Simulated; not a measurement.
# Li2ZnSn2, from a guessed structure to a relaxed one, part 2 of 2

Starting from a made-up structure for Li2ZnSn2, the aim is the relaxed cell, its shortest contacts and, where a second run follows, its electronic structure.

DFT, PBEsol, plane-wave PAW, files of the set soft_1, scalar-relativistic, no spin, cell and ions relaxed at zero pressure; PAW set soft_1 (the session's first sound run).

So far: The starting structure; Relaxing cell and atoms.

### Step 3. Bands of the relaxed cell

A second self-consistent run takes a narrower smearing and the mesh shown in its input; the bands follow along the standard path of the relaxed lattice.

This step: DFT, PBEsol, plane-wave PAW, files of the set soft_1, scalar-relativistic, no spin, bands and density of states at the relaxed cell; PAW set soft_1.

Contents of input.yaml:

```yaml
crystal:
  lattice:
    - [5.379409692, -2.1080041348, -1.4691881028]
    - [5.379409692, 2.1080041348, -1.4691881028]
    - [-2.6226967616, 0.0, 5.1602866796]
  atoms:
    - { symbol: Sn, position: [0.3518964968, 0.3518964968, 0.4985015413] }
    - { symbol: Sn, position: [0.6481035032, 0.6481035032, 0.5014984587] }
    - { symbol: Zn, position: [0.0, 0.0, 0.0] }
    - { symbol: Li, position: [0.679110542, 0.679110542, 0.0430810971] }
    - { symbol: Li, position: [0.320889458, 0.320889458, 0.9569189029] }
kpoints:
  mp_grid: { grid: [8, 8, 8] }
  band_path:
    path:
      - [[0.0, 0.0, 0.0], [-1.32418058, -1.32418058, 0.72839095], [-1.38402217, -1.38402217, 1.91699097], [-1.0, -1.0, 0.5], [-0.86107518, -1.13892482, 0.5]]
      - [[0.86107518, 0.13892482, -0.5], [0.5, 0.5, -0.5], [-0.264339, -0.264339, -1.46020908], [-0.61597783, -0.61597783, -0.91699097]]
      - [[0.264339, -0.735661, 1.46020908], [0.32418058, -0.67581942, 0.27160905], [0.5, -0.5, 0.0], [0.0, 0.0, 0.0], [-0.5, -1.0, 0.5]]
      - [[0.0, -0.5, 0.0], [0.0, 0.0, 0.0]]
    npoints: 6
scf:
  occupations: { method: fermi_dirac, width: 0.03 }
  n_extra_bands: 9
hamiltonian:
  xc: pbesol
  pseudopotentials: { kind: paw, paw: { folder: soft_1 }, xc_functional: pbe }
output:
  forces: true
  stress: true
  write_bands: true
  dos: { projected: true }
  write_density: true
  write_potential: true
  elf: true
  volumetric_format: npy
```

On the command line:

```bash
$ dft run input.yaml --threads 4 --pin off --max-ram 8192MiB --backend cpu --events-out ev --progress --plain --runs-dir out
```

Numbers of over 12 decimals in the logs are rounded to 6 here.

Log:

```text
[...]
Crystal: 5 atoms, lattice volume = 100.788 Å³
Basis set: ecut = 420 eV, 1949 PW (Γ), exchange–correlation on 80×80×80 points (8 copies of the dense FFT grid, shifted against one another)
Bands: 32, of which v1, the nominal top of the filled ones, is band 23 counted from 1 (22 counted from 0)
Symmetry: 4 space group operations
[...]
k-points: 150 of 512
[...]
SCF iter   1: F=—  HF=-15587.906641 eV  |F-HF|=—  |Δ(HF+E_count)|=         —  Δρ=2.57e-2  dr2=1.28e0  ethr=3.10e-3  ⟨swp⟩=7.4  Hψ=24904  notcnv=0
[...]
SCF iter  10: F=-15587.387275 eV  HF=-15587.387275 eV  |F-HF|=1.25e-8  |Δ(HF+E_count)|=   1.96e-8  Δρ=3.85e-6  dr2=2.68e-8  ethr=2.17e-10  ⟨swp⟩=14.2  Hψ=37665  notcnv=0
SCF 1 converged in 10 iterations: F = -15587.387275 eV  dr2 = 2.68e-8
[...]
NSCF: frozen V_eff on 76 k-points
SCF converged after 10 iterations
Free energy (F): -15587.387275 eV
[...]
Internal energy: -15587.383185 eV  (E = F + TS)
E sigma→0 (E₀):  -15587.385230 eV
Entropy (-TS):   -0.004091 eV (-0.818 meV/atom)
Fermi energy:    7.954401 eV
[...]
--- Forces (eV/Å), atoms counted from 1 ---
  atom   1  Sn     0.03894362     0.00000000    -0.01282748
  atom   2  Sn    -0.03894362    -0.00000000     0.01282748
  atom   3  Zn     0.00000000     0.00000000    -0.00000000
  atom   4  Li     0.01218891    -0.00000000    -0.00501701
  atom   5  Li    -0.01218891     0.00000000     0.00501701
  max |Σ_I F_I| component: 1.73e-18 eV/Å
--- Stress (GPa, compression-positive) ---
       -0.144532       0.000000      -0.104054
        0.000000       0.008366      -0.000000
       -0.104055      -0.000000      -0.057776
  P = ⅓ Tr σ = -0.0646 GPa (-0.646 kbar)
--- Band table (eV; the first three rows and the last of 150) ---
  k-point 0: bands = [... 19 lower, 4.6936, 5.8462, 6.7357, 8.1489, 8.3100, 9.3347, 9.4122, 10.2433, ... 5 higher]
  k-point 1: bands = [... 19 lower, 4.5621, 4.9265, 7.3015, 7.8369, 8.6646, 9.8175, 9.8451, 10.3506, ... 5 higher]
  k-point 2: bands = [... 19 lower, 3.4897, 4.9027, 7.2689, 7.4097, 9.4785, 9.8291, 10.8141, 11.2095, ... 5 higher]
  k-point 149: bands = [... 19 lower, 5.9028, 5.9235, 7.9101, 9.2860, 9.3334, 9.7170, 9.9127, 11.0267, ... 5 higher]
```

Wall time 7.5 s (4 threads of Intel Xeon Platinum 8375C at 2.90GHz (Ice Lake), shared host); peak memory 0.74 GiB.

This step gave:

```
free energy             : -15587.3873 eV
energy at zero smearing : -15587.3852 eV
smearing term TS        : 0.004091 eV
Fermi energy            : 7.954 eV
pressure                : -0.06465 GPa
```

From bands.tsv, the bands that come nearest the Fermi level along the path, at its corners, in eV from the Fermi level:

```
point  band 20  band 21  band 22  band 23  band 24  band 25  band 26  band 27
    Γ    -3.26    -2.11    -1.22     0.19     0.36     1.38     1.46     2.29
    Y    -5.27    -1.36    -1.32    -0.63     1.38     2.55     4.09     4.45
    F    -5.00    -2.35    -1.56    -0.34     1.15     3.28     4.08     5.42
    L    -4.78    -3.34    -0.91     0.24     1.21     1.31     2.53     4.33
    I    -5.49    -2.99    -2.48    -1.65     1.44     2.36     2.71     4.19
   I1    -5.49    -2.99    -2.48    -1.65     1.44     2.36     2.71     4.19
    Z    -2.05    -2.03    -0.04     1.33     1.38     1.76     1.96     3.07
    H    -4.91    -1.01    -0.76     0.32     1.42     2.07     2.92     2.96
   F1    -5.00    -2.35    -1.56    -0.34     1.15     3.28     4.08     5.42
   H1    -4.91    -1.01    -0.76     0.32     1.42     2.07     2.92     2.96
   Y1    -5.27    -1.36    -1.32    -0.63     1.38     2.55     4.09     4.45
    X    -4.98    -2.50    -1.62     0.63     0.68     3.52     3.60     6.04
    Γ    -3.26    -2.11    -1.22     0.19     0.36     1.38     1.46     2.29
    N    -4.32    -3.21    -2.67    -1.90     1.46     1.90     3.08     3.95
    M    -3.38    -3.19    -2.55    -1.21     0.60     0.65     1.83     1.98
    Γ    -3.26    -2.11    -1.22     0.19     0.36     1.38     1.46     2.29
```

Counts of states for the cell as run, both spins, by energy window (eV from the Fermi level):

```csv
from,to,total
-8,-7,10.03
-7,-6,1.46
-6,-5,0.89
-5,-4,0.91
-4,-3,1.17
-3,-2,1.86
-2,-1,2.24
-1,0,1.41
0,1,1.52
1,2,2.03
2,3,2.25
3,4,2.35
4,5,2.37
5,6,2.20
```

Below -8 eV lie 26.0 more states.

Electrostatic potential energy in the ab plane of the cell as run, not the conventional one, at fractional z = 0.000, with atoms of Zn and Li within 0.2 Å of it. With pseudopotentials it is smooth inside the atoms' cores, unlike the true potential.

Ten even steps from '0' (-50 eV) to '9' (11 eV), each cell a mean:
```
00279999999999961
20158999999999996
74358999888999999
98778999866799999
99999999964479999
99999999985347999
99999999997546899
99989999999866899
99877899999998899
99975579999999999
99985347999999999
99997435899999999
99999755799998889
99999987789997557
68999999899997312
15899999999998400
01699999999999720
```
Columns run along a (6.0 Å; values clipped at the 3rd and 97th percentile), rows up along b (6.0 Å). Atoms in or near the plane, at fractional coordinates: Zn at (0.00, 0.00), Li at (0.68, 0.68), Li at (0.32, 0.32).

Valence density in the ab plane of the cell as run, not the conventional one, at fractional z = 0.000, with atoms of Zn and Li within 0.2 Å of it. It is the smooth field of the valence electrons, not physical close to the nuclei.

Ten steps, logarithmic in the rise over the least value, from '0' (0 e/Å³) to '9' (32 e/Å³), each cell a mean:
```
98510000000000026
56521000000000002
13321000000000000
01111000022100000
00000000025510000
00000000004651000
00000000001452000
00000000000022000
00001000000000000
00014410000000000
00004651000000000
00001564000000000
00000144100001110
00000001000001221
21000000000001355
63100000000001368
96200000000000159
```
Columns run along a (6.0 Å), rows up along b (6.0 Å). Atoms in or near the plane, at fractional coordinates: Zn at (0.00, 0.00), Li at (0.68, 0.68), Li at (0.32, 0.32).

ELF in the ab plane of the cell as run, not the conventional one, at fractional z = 0.000, with atoms of Zn and Li within 0.2 Å of it. It is the smooth field of the valence electrons, not physical close to the nuclei.

Ten even steps from '0' (0.00) to '9' (0.94), each cell a mean:
```
00013321112333210
00012320001344321
11112320000134432
22112231023103443
33222232028710343
33333332105971133
21112222201583012
20000122210022001
21000001222100001
21016510122221001
33105961022333222
33311795012322333
34430156002322223
23443101001321111
12344310001321100
01234331101332100
00123332222332100
```
Columns run along a (6.0 Å), rows up along b (6.0 Å). Atoms in or near the plane, at fractional coordinates: Zn at (0.00, 0.00), Li at (0.68, 0.68), Li at (0.32, 0.32).

### Step 4. What came out

| Item | Value |
| --- | --- |
| space group, relaxed | C2/m |
| conventional cell | a = 9.214, b = 4.216, c = 5.789 Å; α = 90.0°, β = 116.3°, γ = 90.0° |
| volume per atom | 20.16 Å³ (guess 19.76) |

What this shows: Li2ZnSn2 relaxes to C2/m with a = 9.214, b = 4.216 and c = 5.789 Å. The guessed volume was 2 % too small. The space group C2/m was held in the relaxation, so the end point is a stationary structure within it and may be a saddle against distortions or other arrangements. Bands cross the Fermi level, so it is a metal or semimetal at this level. On the 8×8×8 mesh with the narrower smearing (relaxed on 7×7×6) the largest force component is 0.039 eV/Å and the largest stress component is 0.145 GPa, against the relaxation's thresholds of 0.015 eV/Å and 0.05 GPa. The cutoff wasn't tested. A vector of the cell changed its length by 26 %, so the starting arrangement is largely lost and the mesh was laid for another shape. No dispersion term is used, so weakly bound directions may come out too long. Nothing here tests whether the compound is stable against decomposition.

[Logs are printed without paths, hosts, clocks, repeated set-up lines and the standing remarks that a program may print on its own settings, such as how far it seeks lower states.]

[Hosts, paths, dates, database ids (printed as entryN), source tags and the programs' standing remarks are cut or masked in the printed files.]
